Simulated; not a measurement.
DFT, PBE, plane waves, the program's default PAW files: RbCrF6, atoms displaced (from the phase in space group 148, mp-554311) (F6CrRb), 8 atoms, spin-polarised from a ferromagnetic start (4 μB on Cr). Basis and mesh were picked for this test and aren't claimed converged.

* **cell**: 4.94, 4.94, 4.94 Å; 97.2, 97.2, 97.2°
* **distance to the nearest atom**: 1.76 to 2.82 Å
* **task**: single point
* **k mesh**: 4×4×4
* **hamiltonian.xc**: pbe
* **kind of files**: paw
* **scf.occupations.method**: fermi_dirac
* **scf.occupations.width**: 0.05 eV
* **output.forces**: true
* **magnetization.spin_polarized**: true
* **binding of workers (--pin)**: off
* **k-point pools (--kpoint-pools)**: 1
* **memory maximum (--max-ram)**: 8GiB
* **accuracy**: medium (default)
* **basis.precision**: auto (default)
* **basis.xc_grid**: 2 (default)
* **scf.eigensolver.kind**: auto (default)
* **scf.mixing.algorithm**: auto (default)
* **scf.mixing.preconditioner**: auto (default)
* **scf.convergence.dr2_threshold**: 1e-07 (default)
* **scf.lower_state_search**: light (default)
* **k-points after symmetry (for each spin)**: 36
* **bands at the start**: 43
* **electrons**: 65
* **plane waves at Γ**: 2307
* **cutoff (eV)**: 420
* **FFT grid**: 36×36×36
* **symmetry operations**: 1

One run each. The counts of a restarted run leave out the earlier run.

All on 4 threads. Base settings, kept where nothing else is said: earlier_run = none (default) (scf.initial_density.chi_scale, scf.initial_density.normalization, checkpoint.read, checkpoint.density_extrapolation, kpoints.initial_grid not set). The settings tried:
- checkpoint.read = first.ck, earlier_run = first_atom_moved_ang=0 orbitals_saved=false kpoints.mp_grid.grid=2×2×2
- checkpoint.read = first.ck, earlier_run = first_atom_moved_ang=0.1 orbitals_saved=false
- the base settings
- checkpoint.read = first.ck, earlier_run = first_atom_moved_ang=0 orbitals_saved=false hamiltonian.xc=lda
- scf.initial_density.chi_scale = 0.1
- kpoints.initial_grid = auto
- checkpoint.read = first.ck, earlier_run = first_atom_moved_ang=0.1 orbitals_saved=false, checkpoint.density_extrapolation = none
- checkpoint.read = first.ck, earlier_run = first_atom_moved_ang=0.03 orbitals_saved=false
- checkpoint.read = first.ck, earlier_run = first_atom_moved_ang=0.03 orbitals_saved=true, checkpoint.density_extrapolation = none
- scf.initial_density.chi_scale = 0, scf.initial_density.normalization = cell
- checkpoint.read = first.ck, earlier_run = first_atom_moved_ang=0 orbitals_saved=false scf.convergence.dr2_threshold=0.001
- checkpoint.read = first.ck, earlier_run = first_atom_moved_ang=0.3 orbitals_saved=false
- checkpoint.read = first.ck, earlier_run = first_atom_moved_ang=0.1 orbitals_saved=false, checkpoint.density_extrapolation = follow_atoms
- checkpoint.read = first.ck, earlier_run = first_atom_moved_ang=0 orbitals_saved=true scf.convergence.dr2_threshold=0.001

Problem. Predict which of these converge in the fewest SCF iterations (all cycles of the run, searches included).

Solution. Fewest SCF iterations (all cycles of the run, searches included), with those close behind: checkpoint.read = first.ck, earlier_run = first_atom_moved_ang=0 orbitals_saved=false scf.convergence.dr2_threshold=0.001 (14); checkpoint.read = first.ck, earlier_run = first_atom_moved_ang=0 orbitals_saved=true scf.convergence.dr2_threshold=0.001 (15); checkpoint.read = first.ck, earlier_run = first_atom_moved_ang=0.03 orbitals_saved=false (17). Most among those that reach the base run's result: kpoints.initial_grid = auto (57). All converged.

| setting | SCF iterations (all cycles of the run, searches included) | applications of H to a band | end |
|---|---|---|---|
| checkpoint.read = first.ck, earlier_run = first_atom_moved_ang=0 orbitals_saved=false scf.convergence.dr2_threshold=0.001 | 14 | 103087 | converged |
| checkpoint.read = first.ck, earlier_run = first_atom_moved_ang=0 orbitals_saved=true scf.convergence.dr2_threshold=0.001 | 15 | 99500 | converged |
| checkpoint.read = first.ck, earlier_run = first_atom_moved_ang=0.03 orbitals_saved=false | 17 | 100822 | converged |
| checkpoint.read = first.ck, earlier_run = first_atom_moved_ang=0 orbitals_saved=false hamiltonian.xc=lda | 18 | 118221 | converged |
| checkpoint.read = first.ck, earlier_run = first_atom_moved_ang=0 orbitals_saved=false kpoints.mp_grid.grid=2×2×2 | 19 | 124274 | converged |
| checkpoint.read = first.ck, earlier_run = first_atom_moved_ang=0.1 orbitals_saved=false | 21 | 137209 | converged |
| checkpoint.read = first.ck, earlier_run = first_atom_moved_ang=0.03 orbitals_saved=true, checkpoint.density_extrapolation = none | 21 | 121764 | converged |
| checkpoint.read = first.ck, earlier_run = first_atom_moved_ang=0.1 orbitals_saved=false, checkpoint.density_extrapolation = follow_atoms | 21 | 147269 | converged |
| checkpoint.read = first.ck, earlier_run = first_atom_moved_ang=0.3 orbitals_saved=false | 23 | 137343 | converged |
| checkpoint.read = first.ck, earlier_run = first_atom_moved_ang=0.1 orbitals_saved=false, checkpoint.density_extrapolation = none | 23 | 132694 | converged |
| the base settings | 25 | 153318 | converged |
| scf.initial_density.chi_scale = 0.1 | 25 | 153318 | converged |
| scf.initial_density.chi_scale = 0, scf.initial_density.normalization = cell | 39 | 231848 | converged |
| kpoints.initial_grid = auto | 57 | 236081 | converged |

Keys are those of the program.
